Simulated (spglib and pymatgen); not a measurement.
Rb2LiVCl6: a form to analyse

This cell was written in a non-standard basis with a shifted origin.

```cif
data_Cl6LiRb2V
_chemical_formula_sum 'Cl6 Li1 Rb2 V1'
_space_group_name_H-M_alt 'P 1'
_space_group_IT_number 1
_cell_length_a 9.36415
_cell_length_b 6.07622
_cell_length_c 9.36415
_cell_angle_alpha 49.543
_cell_angle_beta 82.440
_cell_angle_gamma 49.543
loop_
_space_group_symop_operation_xyz
  'x, y, z'
loop_
_atom_site_label
_atom_site_type_symbol
_atom_site_fract_x
_atom_site_fract_y
_atom_site_fract_z
_atom_site_occupancy
Cl1 Cl 0.60987 0.85078 0.48635 1
Cl2 Cl 0.45290 0.31524 0.64332 1
Cl3 Cl 0.45290 0.78615 0.17241 1
Cl4 Cl 0.13896 0.32169 0.48635 1
Cl5 Cl 0.13896 0.79260 0.01544 1
Cl6 Cl 0.98199 0.25706 0.17241 1
Li1 Li 0.29593 0.05392 0.32938 1
Rb1 Rb 0.62926 0.29682 0.99605 1
Rb2 Rb 0.96260 0.81102 0.66272 1
V1 V 0.29593 0.55392 0.32938 1
```

Reduce this cell to its standard setting and name the space group.

Trigonal, point group -3m, Pearson symbol hP10; the primitive cell holds 10 atoms. Sites, in one of the equivalent choices of origin:

Space group P-3m1 (No. 164); a = b = 7.1251 Å, c = 6.0762 Å, α = β = 90.00°, γ = 120.00°

```
atom  site  symmetry       x       y       z
----  ----  --------  ------  ------  ------
Rb      2d       3m.  0.3333  0.6667  0.2429
Li      1a      -3m.  0.0000  0.0000  0.0000
V       1b      -3m.  0.0000  0.0000  0.5000
Cl      6i       .m.  0.3139  0.1570  0.2678
```

Structure: Materials Project mp-1206399, relaxed with DFT. Worked out with spglib and pymatgen to 0.01 Å.
